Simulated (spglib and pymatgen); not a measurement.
## K₂NiF₆: one structure

```
CELL_PARAMETERS angstrom
      0.00000     4.00129     4.00129
      4.00129     0.00000     4.00129
      4.00129     4.00129     0.00000
ATOMIC_POSITIONS crystal
  K  0.25000 0.25000 0.25000
  K  0.75000 0.75000 0.75000
  Ni 0.00000 0.00000 0.00000
  F  0.77718 0.22282 0.77718
  F  0.22282 0.77718 0.22282
  F  0.77718 0.22282 0.22282
  F  0.22282 0.77718 0.77718
  F  0.77718 0.77718 0.22282
  F  0.22282 0.22282 0.77718
```

Problem. Compute the reciprocal basis b1, b2, b3 (a_i·b_j = 2π δ_ij).

Solution. rows in 1/Å:
```
-0.7851   0.7851   0.7851
 0.7851  -0.7851   0.7851
 0.7851   0.7851  -0.7851
```

Zone volume 1.936 Å⁻³.

Problem. How many irreducible k-points remain of a Γ-centred 8×8×8 mesh, with time reversal?

Solution. 29 of 512.

The structure is the DFT-relaxed one (GGA, GGA+U or r2SCAN) of Materials Project entry mp-605034. Worked out with spglib and pymatgen to 0.01 Å.
